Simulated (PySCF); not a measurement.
Gas-phase reaction: 3 SiH2Cl + CH3CCl3 ⇌ 2 CH3SiHCl2 + SiHCl2

Method: PySCF energies (xtb for GFN2) plus ideal-gas RRHO corrections (1 bar). † marks an energy on the PBE0/def2-TZVP geometry and frequencies; other levels use their own. MP2 and CCSD(T) freeze the core. Open shells (unrestricted): SiH2Cl (multiplicity 2), SiHCl2 (multiplicity 2); the rest are closed-shell singlets. GFN2 has no spin-polarisation term. SiH2Cl, SiHCl2: computed as isolated molecules; such fragments, hydroxides, amides, oligomers or adducts are transient or little studied in the gas. MP2 isn't extrapolated to the basis-set limit; its ΔH°(298 K) is -827.1 kJ in def2-SVP and -874.4 kJ in def2-TZVPP. CCSD(T) isn't extrapolated to the basis-set limit; its ΔH°(298 K) is -805.2 kJ in def2-SVP and -854.0 kJ in def2-TZVPP. The harmonic model lacks anharmonicity and excited electronic states, which grow with temperature; levels with a mode under 35 cm⁻¹ are left out. Internal rotation in CH3CCl3, CH3SiHCl2 is treated as a harmonic vibration of one conformer, which makes the entropy rough.

| level | ΔE electronic, kJ | ΔH°(298 K), kJ | ΔS°(298 K), J/K | ΔG°(800 K), kJ |
|---|---|---|---|---|
| CCSD(T)/def2-SVP† | -835 | -805 | -150 | -687 |
| CCSD(T)/def2-TZVPP† | -884 | -854 | -150 | -735 |
| GFN2-xTB | -661 | -630 | -142 | -516 |
| HF/def2-TZVP† | -833 | -803 | -150 | -685 |
| MP2/def2-SVP† | -857 | -827 | -150 | -709 |
| PBE/def2-TZVP† | -845 | -815 | -150 | -696 |
| PBE0/def2-QZVP† | -874 | -843 | -150 | -725 |
| PBE0/def2-SVP† | -857 | -827 | -150 | -709 |
| LDA/def2-TZVP† | -883 | -853 | -150 | -734 |
ΔH° is lowest at CCSD(T)/def2-TZVPP† and highest at GFN2-xTB. No reference value is set beside these.
